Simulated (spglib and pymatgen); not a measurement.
Space group P-42₁m (No. 113); a = b = 8.405 Å, c = 5.192 Å, α = β = γ = 90.00°

```
atom  site  symmetry       x       y       z
----  ----  --------  ------  ------  ------
Na      4e       ..m  0.1648  0.3352  0.4919
V       4e       ..m  0.3550  0.1450  0.0767
Zn      2a      -4..  0.0000  0.0000  0.0000
O       4e       ..m  0.1476  0.6476  0.2464
O       2c      2.mm  0.5000  0.0000  0.2016
O       8f         1  0.1708  0.0954  0.2059
```

Question: List the spots of the zero-order Laue zone for the beam along [211].

Answer: one of each Friedel pair, out to 0.72 1/Å (kinematic intensities, thin crystal, no double diffraction; above 0.5 % of the strongest):

```csv
hkl,g (1/Å),d (Å),I (%)
0 1 -1,0.226,4.417,23
1 -1 -1,0.256,3.910,38
1 -2 0,0.266,3.759,100
1 0 -2,0.403,2.480,39
1 -3 1,0.423,2.366,35
0 2 -2,0.453,2.209,1.3
2 -3 -1,0.470,2.127,12
2 -2 -2,0.511,1.955,23
2 -4 0,0.532,1.879,74
1 1 -3,0.602,1.662,25
1 -4 2,0.624,1.603,3.7
2 -1 -3,0.636,1.572,3.7
2 -5 1,0.669,1.495,53
0 3 -3,0.679,1.472,71
3 -4 -2,0.709,1.411,13
3 -5 -1,0.720,1.389,4.4
```

Structure: Materials Project mp-557323, relaxed with DFT. Worked out with spglib and pymatgen to 0.01 Å.
